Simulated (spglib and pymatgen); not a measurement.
Space group Pbcm (No. 57); a = 7.6641 Å, b = 7.5308 Å, c = 5.4910 Å, α = β = γ = 90.00°

```csv
atom,site,symmetry,x,y,z
Cr,4d,..m,0.2575,0.4117,0.2500
F,4d,..m,0.4698,0.4797,0.2500
F,4d,..m,0.0811,0.2735,0.2500
F,4c,2..,0.3447,0.2500,0.0000
F,8e,1,0.1863,0.5509,0.0231
```

Q: Decompose the zone-centre vibrations into irreducible representations and say which are IR or Raman active.

A: Point group mmm, 24 atoms in the primitive cell, 72 modes. Γ = 10Ag + 11B1g + 8B2g + 7B3g + 7Au + 8B1u + 11B2u + 10B3u. Acoustic: B1u + B2u + B3u. IR active: 7B1u + 10B2u + 9B3u. Raman active: 10Ag + 11B1g + 8B2g + 7B3g. Silent: 7Au. (Labels as in phonopy's character tables, standard setting.)

Coordinates from mp-639662 of the Materials Project (computed, not measured). Worked out with spglib and pymatgen to 0.01 Å.
